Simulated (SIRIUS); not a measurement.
**Sensitivity of a calculation on a (001) slab of PbS (cut from a parent of space group no. 63; 8 atoms in the cell) to its settings**

```xyz
8
Lattice="6.3421 0.0000 0.0000 -11.3198 3.9298 0.0000 0.0000 0.0000 16.4190" Properties=species:S:1:pos:R:3 pbc="T T T"
Pb     4.8641     0.5131     7.1396
Pb    -9.8419     3.4168     5.0000
Pb     4.8641     0.5131    11.4190
Pb    -9.8419     3.4168     9.2793
S      2.3258     1.3943     7.1396
S     -0.9615     2.5355     5.0000
S      2.3258     1.3943    11.4190
S     -0.9615     2.5355     9.2793
```

Base run A: LDA (PW92), PseudoDojo 0.4 standard norm-conserving LDA (tails mended) pseudopotentials (SIRIUS), self-consistent single point.

Its settings: parameters.ngridk = 5 5 1; parameters.xc_functionals = [XC_LDA_X, XC_LDA_C_PW]; parameters.gk_cutoff = 7.483 1/bohr; parameters.pw_cutoff = 14.967 1/bohr; parameters.smearing = fermi_dirac; parameters.smearing_width = 0.00367493 Ha; potentials = PseudoDojo 0.4 standard norm-conserving LDA (tails mended) pseudopotentials; parameters.electronic_structure_method = pseudopotential; parameters.num_bands = 48; parameters.num_mag_dims = 0; parameters.num_dft_iter = 100; parameters.energy_tol = 1e-07 Ha; parameters.density_tol = 1e-06; mixer.type = anderson; mixer.beta = 0.5; mixer.use_hartree = true.

Spin-orbit coupling is left out, which matters for bands and gaps with elements this heavy. Forces above 1 eV/Å remain at this geometry. No dipole correction was used; where the two faces of such a cut differ, images can couple through a dipole. The bare cut can leave dangling bonds, and the run has no spin polarisation, so a lower magnetic or reconstructed surface may exist.

ΔF is the free energy per atom less that of run A. 

Run A gave: largest force (eV/Å) 1.469; rough cost (cheapest run = 1) 4.

Runs:
- B: parameters.num_bands: 48 → 41
- C: parameters.energy_tol: 1e-07 Ha → 0.00037 Ha; parameters.density_tol: 1e-06 → 1
- D: vacuum of 12 angstrom
- E: parameters.gk_cutoff: 7.483 1/bohr → 5.797 1/bohr; parameters.pw_cutoff: 14.967 1/bohr → 11.594 1/bohr

Task: What does run C change against A?

Result: The free energy rises by 1.8 meV/atom and the largest force goes from 1.469 to 2.317 eV/Å.

Task: What does run E change against A?

Result: The free energy goes up by 1.13 eV/atom and the largest force moves little (1.469 to 1.476 eV/Å).

Task: What does run D change against A?

Result: The free energy hardly moves (within 1 meV/atom) and the largest force stays at 1.469 eV/Å.

| run | ΔF (meV/atom) | largest force (eV/Å) | rough cost (cheapest run = 1) |
|---|---|---|---|
| A | 0.00 | 1.469 | 4 |
| B | 0.00 | 1.469 | 3 |
| C | 1.79 | 2.317 | 1 |
| D | 0.04 | 1.469 | 4 |
| E | 1131.7 | 1.476 | 2 |

“Tails mended”: in these copies of the files the far tail of each local potential was reset to the Coulomb form.
